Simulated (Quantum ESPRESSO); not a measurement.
# Input and output of a self-consistent single point for Sr3CdO4 (P1, 8 atoms in the cell) (Quantum ESPRESSO)

Method: LDA (PZ), GBRV 1.5 ultrasoft (LDA) pseudopotentials (plane waves; Quantum ESPRESSO).

This input was run:

```fortran
&CONTROL
   calculation = 'scf'
   outdir = './tmp/'
   pseudo_dir = './'
   tprnfor = .true.
   tstress = .true.
/
&SYSTEM
   ibrav = 0
   celldm(1) = 9.56651174
   nat = 8
   ntyp = 3
   ecutwfc = 40
   ecutrho = 200
   occupations = 'fixed'
   nbnd = 37
/
&ELECTRONS
   conv_thr = 1.0d-10
   mixing_beta = 0.3
/
ATOMIC_SPECIES
Sr    87.6200  sr_lda_v1.uspp.F.UPF
Cd   112.4140  cd_lda_v1.uspp.F.UPF
O     15.9990  o_lda_v1.2.uspp.F.UPF
ATOMIC_POSITIONS {angstrom}
Sr    2.53852033   -0.00737589    2.54820466
Sr    0.02189479    2.58286677    2.54238292
Sr    2.52654274    2.54944494   -0.01078287
Cd   -0.03720849    0.05832874    0.02903275
O     2.52940804    2.45596303    2.52424442
O     2.56839343   -0.03660607    0.00132634
O    -0.02682049    2.50756387    0.01223071
O     0.00402459    0.01457459    2.47811601
K_POINTS {automatic}
3 3 3  0 0 0
CELL_PARAMETERS {alat}
   1.00000000     0.00000000     0.00000000
   0.00000000     1.00000000     0.00000000
   0.00000000     0.00000000     1.00000000
```

The program printed (abridged):

```
     G-vector sticks info
     --------------------
     sticks:   dense  smooth     PW     G-vecs:    dense   smooth      PW
     Sum        1457    1177    333                41851    29855    4457

     bravais-lattice index     =            0
     lattice parameter (alat)  =       9.5665  a.u.
     unit-cell volume          =     875.5094 (a.u.)^3
     number of atoms/cell      =            8
     number of atomic types    =            3
     number of electrons       =        66.00
     number of Kohn-Sham states=           37
     kinetic-energy cutoff     =      40.0000  Ry
     charge density cutoff     =     200.0000  Ry
     scf convergence threshold =      1.0E-10
     mixing beta               =       0.3000
     number of iterations used =            8  plain     mixing
     Exchange-correlation= SLA  PZ   NOGX NOGC
                           (   1   1   0   0   0   0   0)

     crystal axes: (cart. coord. in units of alat)
               a(1) = (   1.000000   0.000000   0.000000 )
               a(2) = (   0.000000   1.000000   0.000000 )
               a(3) = (   0.000000   0.000000   1.000000 )

     reciprocal axes: (cart. coord. in units 2 pi/alat)
               b(1) = (  1.000000  0.000000  0.000000 )
               b(2) = (  0.000000  1.000000  0.000000 )
               b(3) = (  0.000000  0.000000  1.000000 )

     ./sr_lda_v1.uspp.F.UPF
     Pseudo is Ultrasoft + core correction, Zval = 10.0
     Using radial grid of  883 points,  6 beta functions with:
     Q(r) pseudized with  6 coefficients,  rinner =    1.400   1.400   1.400
                                                       1.400   1.400

     ./cd_lda_v1.uspp.F.UPF
     Pseudo is Ultrasoft + core correction, Zval = 12.0
     Using radial grid of  889 points,  6 beta functions with:
     Q(r) pseudized with  6 coefficients,  rinner =    1.000   1.000   1.000
                                                       1.000   1.000

     ./o_lda_v1.2.uspp.F.UPF
     Pseudo is Ultrasoft + core correction, Zval =  6.0
     Using radial grid of  737 points,  5 beta functions with:
     Q(r) pseudized with  8 coefficients,  rinner =    0.900   0.900   0.900
                                                       0.900   0.900

     atomic species   valence    mass     pseudopotential
     Sr               10.00    87.62000     Sr( 1.00)
     Cd               12.00   112.41400     Cd( 1.00)
     O                 6.00    15.99900     O ( 1.00)

     No symmetry found

   Cartesian axes

     site n.     atom                  positions (alat units)
         1        Sr     tau(   1) = (   0.5014480  -0.0014570   0.5033610  )
         2        Sr     tau(   2) = (   0.0043250   0.5102080   0.5022110  )
         3        Sr     tau(   3) = (   0.4990820   0.5036060  -0.0021300  )
         4        Cd     tau(   4) = (  -0.0073500   0.0115220   0.0057350  )
         5        O      tau(   5) = (   0.4996480   0.4851400   0.4986280  )
         6        O      tau(   6) = (   0.5073490  -0.0072310   0.0002620  )
         7        O      tau(   7) = (  -0.0052980   0.4953330   0.0024160  )
         8        O      tau(   8) = (   0.0007950   0.0028790   0.4895160  )

     number of k points=    14
                       cart. coord. in units 2pi/alat
        k(    1) = (   0.0000000   0.0000000   0.0000000), wk =   0.0740741
        k(    2) = (   0.0000000   0.0000000   0.3333333), wk =   0.1481481
        k(    3) = (   0.0000000   0.3333333   0.3333333), wk =   0.1481481
   [... 11 lines left out ...]

     Dense  grid:    41851 G-vectors     FFT dimensions: (  45,  45,  45)

     Smooth grid:    29855 G-vectors     FFT dimensions: (  40,  40,  40)

     Initial potential from superposition of free atoms

     starting charge      65.4188, renormalised to      66.0000

     negative rho (up, down):  2.131E-01 0.000E+00

     Self-consistent Calculation

     iteration #  1     ecut=    40.00 Ry     beta= 0.30
     Davidson diagonalization with overlap
     ethr =  1.00E-02,  avg # of iterations =  2.0

     negative rho (up, down):  2.133E-01 0.000E+00

     total energy              =    -454.68796648 Ry
     estimated scf accuracy    <       2.30647003 Ry

     iteration #  2     ecut=    40.00 Ry     beta= 0.30
     Davidson diagonalization with overlap
     ethr =  3.49E-03,  avg # of iterations =  2.0

     negative rho (up, down):  2.151E-01 0.000E+00

     total energy              =    -455.11006157 Ry
     estimated scf accuracy    <       0.10264172 Ry

     iteration #  3     ecut=    40.00 Ry     beta= 0.30
     Davidson diagonalization with overlap
     ethr =  1.56E-04,  avg # of iterations =  5.6

     negative rho (up, down):  2.177E-01 0.000E+00

     total energy              =    -455.10410658 Ry
     estimated scf accuracy    <       0.05467704 Ry

   [... 11 blocks of this kind left out ...]

     iteration # 15     ecut=    40.00 Ry     beta= 0.30
     Davidson diagonalization with overlap
     ethr =  5.09E-13,  avg # of iterations =  4.6

     negative rho (up, down):  2.203E-01 0.000E+00

     total energy              =    -455.10840097 Ry
     estimated scf accuracy    <          2.4E-10 Ry

     iteration # 16     ecut=    40.00 Ry     beta= 0.30
     Davidson diagonalization with overlap
     ethr =  3.62E-13,  avg # of iterations =  3.6

     negative rho (up, down):  2.203E-01 0.000E+00

     End of self-consistent calculation

          k = 0.0000 0.0000 0.0000 (  3743 PWs)   bands (ev):

   -24.0781 -23.9110 -23.9013  -7.4522  -7.2906  -7.2812  -7.0075  -6.6994
    -6.6970  -6.5911  -6.1672  -6.1620  -6.1529  -5.8707  -5.8665  -5.8535
     1.0745   1.0771   1.0782   1.3661   1.3680   5.9634   5.9795   5.9851
     7.4787   7.4879   7.4964   7.5534   7.5593   7.5641   7.7593   7.7635
     7.7741   8.2923  11.7806  11.8064  11.8086

          k = 0.0000 0.0000 0.3333 (  3731 PWs)   bands (ev):

   -24.0414 -23.9403 -23.9046  -7.9842  -7.8185  -7.6123  -7.2874  -6.5986
    -6.5823  -6.2204  -6.2152  -5.9363  -5.9335  -5.5931  -5.3947  -5.2186
     1.0686   1.0774   1.0893   1.0916   1.3674   5.6517   5.8730   5.9196
     6.3397   6.7050   6.8432   7.4376   7.4471   7.5006   7.5084   7.6702
     7.6883  10.1096  12.0887  12.9456  12.9604

   [... 12 blocks of this kind left out ...]

     highest occupied, lowest unoccupied level (ev):     7.7741    8.2923

!    total energy              =    -455.10840097 Ry
     estimated scf accuracy    <          2.5E-11 Ry

     The total energy is the sum of the following terms:
     one-electron contribution =     -72.69138275 Ry
     hartree contribution      =      78.63781703 Ry
     xc contribution           =    -122.75200465 Ry
     ewald contribution        =    -338.30283060 Ry

     convergence has been achieved in  16 iterations

     negative rho (up, down):  2.203E-01 0.000E+00

     Forces acting on atoms (cartesian axes, Ry/au):

     atom    1 type  1   force =     0.00028150    0.00469484   -0.00570241
     atom    2 type  1   force =    -0.00609809   -0.01246437   -0.00355717
     atom    3 type  1   force =     0.00018163   -0.00972672    0.00597632
     atom    4 type  2   force =    -0.00251515    0.00306669    0.00536652
     atom    5 type  3   force =     0.00052308    0.01204248    0.00207325
     atom    6 type  3   force =     0.00157445    0.00533937   -0.00092685
     atom    7 type  3   force =     0.00498162   -0.00284306   -0.00316159
     atom    8 type  3   force =     0.00107094   -0.00010923   -0.00006807

     Total force =     0.025695     Total SCF correction =     0.000002

     negative rho (up, down):  2.203E-01 0.000E+00
          total   stress  (Ry/bohr**3)                   (kbar)     P=      -55.32
  -0.00038150  -0.00000101   0.00000003          -56.12       -0.15        0.00
  -0.00000101  -0.00036359  -0.00000108           -0.15      -53.49       -0.16
   0.00000003  -0.00000108  -0.00038317            0.00       -0.16      -56.37

   JOB DONE.
```

The run converged in 16 iterations.

The starting cell comes from a database of computed structures (which also holds hypothetical and non-ambient phases and stackings), without a prior relaxation at this level. Its atoms were displaced at random from the sites of space group no. 221. With a pressure of about -6 GPa the cell is away from its equilibrium volume at this level.

Cost on one core of a shared machine: roughly 70 s.
